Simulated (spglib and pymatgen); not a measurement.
# La4B2N5 in C2/m

Space group C2/m (No. 12); a = 12.6350 Å, b = 3.6789 Å, c = 9.1716 Å, α = γ = 90.00°, β = 129.55°

| atom | site | symmetry | x | y | z |
|---|---|---|---|---|---|
| La | 4i | m | 0.1878 | 0.0000 | 0.6143 |
| La | 4i | m | 0.4234 | 0.0000 | 0.1560 |
| B | 4i | m | 0.0883 | 0.0000 | 0.1098 |
| N | 4i | m | 0.1169 | 0.0000 | 0.2940 |
| N | 4i | m | 0.2006 | 0.0000 | 0.1002 |
| N | 2d | 2/m | 0.0000 | 0.5000 | 0.5000 |

Question: Decompose the zone-centre vibrations into irreducible representations and say which are IR or Raman active.

Answer: Point group 2/m, 11 atoms in the primitive cell, 33 modes. Γ = 10Ag + 5Bg + 6Au + 12Bu. Acoustic: Au + 2Bu. IR active: 5Au + 10Bu. Raman active: 10Ag + 5Bg. Silent: none. (Labels as in phonopy's character tables, standard setting.)

Coordinates from mp-1205775 of the Materials Project (computed, not measured). By spglib and pymatgen, symprec 0.01 Å.
